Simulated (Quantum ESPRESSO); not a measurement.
**Habitual settings against a tight run: ZrIn (P1, 2 atoms in the cell)**

Self-consistent single point.

```xyz
2
Lattice="3.1406 0.0000 0.0000 0.0000 3.1406 0.0000 0.0000 0.0000 4.4541" Properties=species:S:1:pos:R:3 pbc="T T T"
Zr    -0.0197     0.0011     0.0064
In     1.5900     1.5692     2.2207
```

Level of theory: LDA (PZ), GBRV 1.5 ultrasoft (LDA) pseudopotentials (plane waves; Quantum ESPRESSO).

Base settings: ecutwfc = 40 Ry; ecutrho = 320 Ry; occupations = smearing; smearing = methfessel-paxton; degauss = 0.0099958 Ry; potentials = {Zr: zr_lda_v1.uspp.F.UPF, In: in_lda_v1.4.uspp.F.UPF}; K_POINTS = automatic 9 9 6 0 0 0; conv_thr = 1e-11 Ry; mixing_beta = 0.7.

Tight run (finer mesh or higher cutoff; not a proven limit): ecutwfc: 40 Ry → 56 Ry; ecutrho: 320 Ry → 448 Ry; conv_thr: 1e-11 Ry → 7.3e-11 Ry; K_POINTS: automatic 9 9 6 0 0 0 → automatic 13 13 9 0 0 0. It gave Fermi level (on the code's own zero) 13.52 eV; pressure -6.27 GPa; largest force (vector length) 0.133 eV/Å.

Quick runs, as changes from the base:
- A: the base itself
- B: ecutwfc: 40 Ry → 28 Ry; ecutrho: 320 Ry → 224 Ry; K_POINTS: automatic 9 9 6 0 0 0 → automatic 4 4 4 0 0 0
- C: K_POINTS: automatic 9 9 6 0 0 0 → automatic 4 4 4 0 0 0
- D: ecutwfc: 40 Ry → 20 Ry; ecutrho: 320 Ry → 160 Ry; smearing: methfessel-paxton → marzari-vanderbilt; degauss: 0.0099958 Ry → 0.0147 Ry; K_POINTS: automatic 9 9 6 0 0 0 → automatic 8 8 8 0 0 0
- E: ecutwfc: 40 Ry → 44 Ry; ecutrho: 320 Ry → 352 Ry; conv_thr: 1e-11 Ry → 7.3e-05 Ry; pseudopotentials: {Zr: zr_lda_v1.uspp.F.UPF, In: in_lda_v1.4.uspp.F.UPF} → {Zr: Zr_pbe_v1.uspp.F.UPF, In: In.pbe-dn-rrkjus_psl.0.2.2.UPF}; K_POINTS: automatic 9 9 6 0 0 0 → automatic 6 6 6 0 0 0; input_dft: default → pbesol [PBEsol]
- F: ecutwfc: 40 Ry → 20 Ry; ecutrho: 320 Ry → 160 Ry; degauss: 0.0099958 Ry → 0.036749 Ry; K_POINTS: automatic 9 9 6 0 0 0 → automatic 2 2 2 1 1 1

Energies are extrapolated to zero smearing width, which holds to low order in the width alone (under cold and Methfessel-Paxton smearing the free energy itself is taken).

Dashes: energy of E, another energy zero; pressure of E, not trusted under this conv_thr with d or f elements.

† marks runs with another functional, U, potentials or spin treatment: their distance from the tight run is not a convergence error alone.

The count of work is k-points × plane waves × bands × iterations; it is no time. 

The starting cell comes from a database of computed structures (which also holds hypothetical and non-ambient phases and stackings), without a prior relaxation at this level. Its atoms were displaced at random from the sites of space group no. 123. In the base run, with a pressure of about -7 GPa the cell is away from its equilibrium volume at this level.

| run | energy less tight (meV/atom) | pressure less tight (GPa) | largest miss in a force vector (eV/Å) | count of work / tight |
|---|---|---|---|---|
| A | 23.0 | -0.48 | 0.002 | 0.21 |
| B | 253.6 | -14.10 | 0.007 | 0.019 |
| C | 60.0 | -0.45 | 0.007 | 0.032 |
| D | 5663.0 | -194.08 | 0.007 | 0.081 |
| E† | – | – | 0.018 | 0.041 |
| F | 6983.6 | -191.47 | 0.032 | 0.0014 |

Among the runs at the tight run's level, the energy misses run from 23.0 to 6983.6 meV/atom.
